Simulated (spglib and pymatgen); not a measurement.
**ZrAs$_{2}$ in Pnma**

Space group Pnma (No. 62); a = 6.8354 Å, b = 3.7090 Å, c = 9.0921 Å, α = β = γ = 90.00°

```json
[
 {"atom": "Zr", "site": "4c", "symmetry": ".m.", "x": "0.2745", "y": "0.2500", "z": "0.3384"},
 {"atom": "As", "site": "4c", "symmetry": ".m.", "x": "0.3823", "y": "0.2500", "z": "0.0424"},
 {"atom": "As", "site": "4c", "symmetry": ".m.", "x": "0.0838", "y": "0.7500", "z": "0.1482"}
]
```

Task: List all atoms of the conventional cell.

Result: 12 atoms, in fractional coordinates:

```tsv
atom	x	y	z
Zr	0.2255	0.7500	0.8384
Zr	0.2745	0.2500	0.3384
Zr	0.7255	0.7500	0.6616
Zr	0.7745	0.2500	0.1616
As	0.1177	0.7500	0.5424
As	0.3823	0.2500	0.0424
As	0.6177	0.7500	0.9576
As	0.8823	0.2500	0.4576
As	0.0838	0.7500	0.1482
As	0.4162	0.2500	0.6482
As	0.5838	0.7500	0.3518
As	0.9162	0.2500	0.8518
```

Coordinates from mp-27606 of the Materials Project (computed, not measured). Analysis: spglib and pymatgen, 0.01 Å.
